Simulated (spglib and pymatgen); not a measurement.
```cif
data_Co4Cs8S8
_chemical_formula_sum 'Cs8 Co4 S8'
_space_group_name_H-M_alt 'Ibam'
_space_group_IT_number 72
_space_group_name_Hall '-I 2 2c'
_cell_length_a 7.39302
_cell_length_b 13.90910
_cell_length_c 6.25323
_cell_angle_alpha 90.000
_cell_angle_beta 90.000
_cell_angle_gamma 90.000
loop_
_atom_site_label
_atom_site_type_symbol
_atom_site_symmetry_multiplicity
_atom_site_Wyckoff_symbol
_atom_site_fract_x
_atom_site_fract_y
_atom_site_fract_z
_atom_site_occupancy
Cs1 Cs 8 j 0.16886 0.35225 0.00000 1
Co1 Co 4 a 0.00000 0.00000 0.25000 1
S1 S 8 j 0.16143 0.08898 0.00000 1
```

Problem. How many optical modes are there at Γ, of which symmetry, and which show in IR and Raman spectra?

Solution. Point group mmm, 10 atoms in the primitive cell, 30 modes. Γ = 4Ag + 5B1g + 3B2g + 3B3g + 2Au + 3B1u + 5B2u + 5B3u. Acoustic: B1u + B2u + B3u. IR active: 2B1u + 4B2u + 4B3u. Raman active: 4Ag + 5B1g + 3B2g + 3B3g. Silent: 2Au. (Labels as in phonopy's character tables, standard setting.)

Structure: Materials Project mp-561830, relaxed with DFT. Worked out with spglib and pymatgen to 0.01 Å.
